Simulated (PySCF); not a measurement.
Gas-phase reaction: GeO + F₂O ⇌ GeO₂ + F₂

Computed with PySCF and rigid-rotor harmonic-oscillator thermochemistry at 1 bar. † marks an energy on the PBE0/def2-TZVP geometry and frequencies. All species are closed-shell singlets. B3LYP is the form with VWN-RPA correlation. Ge: all electrons, no relativistic terms. GeO₂: computed as isolated molecules; such fragments, hydroxides, amides, oligomers or adducts are transient or little studied in the gas.

PBE0/def2-QZVP† gives ΔH°(298 K) = -61 kJ.

What do B3LYP/def2-TZVP†, M06-2X/def2-TZVP†, r2SCAN/def2-TZVP† give?

B3LYP/def2-TZVP†: -54 kJ; M06-2X/def2-TZVP†: -78 kJ; r2SCAN/def2-TZVP†: -70 kJ. For scale, ΔH°(298 K) is -61 kJ at this level, -50 kJ at ωB97M-V/def2-TZVP†, and runs from -116 to -18 kJ over the 20 levels computed.
